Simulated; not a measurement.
Space group Fm-3m (No. 225); a = b = c = 5.688 Å, α = β = γ = 90.00°

| atom | site | symmetry | x | y | z |
|---|---|---|---|---|---|
| Rh | 4a | m-3m | 0.0000 | 0.0000 | 0.0000 |
| Si | 8c | -43m | 0.2500 | 0.2500 | 0.2500 |

Problem. List the spots of the zero-order Laue zone for the beam along [112].

Solution. one of each Friedel pair, out to 0.99 1/Å (kinematic intensities, thin crystal, no double diffraction; above 0.5 % of the strongest):

```
hkl      g (1/Å)  d (Å)  I (%)
-------  -------  -----  -----
1 1 -1     0.304  3.284     55
2 -2 0     0.497  2.011    100
3 -1 -1    0.583  1.715     21
1 -3 1     0.583  1.715     21
2 2 -2     0.609  1.642    0.8
4 0 -2     0.786  1.272    0.8
0 4 -2     0.786  1.272    0.8
3 3 -3     0.913  1.095    7.8
4 -4 0     0.994  1.006     18
```

Relaxed structure: PBE, not spin-polarised, no dispersion term. These elements were put into this structure type; it need not be a real phase. Worked out with spglib and pymatgen to 0.01 Å.
